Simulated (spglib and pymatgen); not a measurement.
**Rb2NaAl3F12: one structure**

Rb$_{2}$NaAl$_{3}$F$_{12}$: monoclinic, a = 7.2074 Å, b = 7.1071 Å, c = 10.0287 Å, α = 90.00°, β = 91.04°, γ = 90.00°.

Q: Give the spacings of the planes (3 -2 1) and (3 -1 1) and the angle between them.

A: d(3 -2 1) = 1.946 Å, d(3 -1 1) = 2.211 Å, angle between normals 15.1°; both lie in the zone [-1 0 3].

Q: Give the spacings of the planes (1 -2 2) and (3 -2 0) and the angle between them.

A: d(1 -2 2) = 2.680 Å, d(3 -2 0) = 1.990 Å, angle between normals 42.4°; both lie in the zone [232].

Q: Give the spacings of the planes (311) and (301) and the angle between them.

A: d(311) = 2.211 Å, d(301) = 2.326 Å, angle between normals 18.1°; both lie in the zone [1 0 -3].

Structure: Materials Project mp-542451, relaxed with DFT. Analysis: spglib and pymatgen, 0.01 Å.
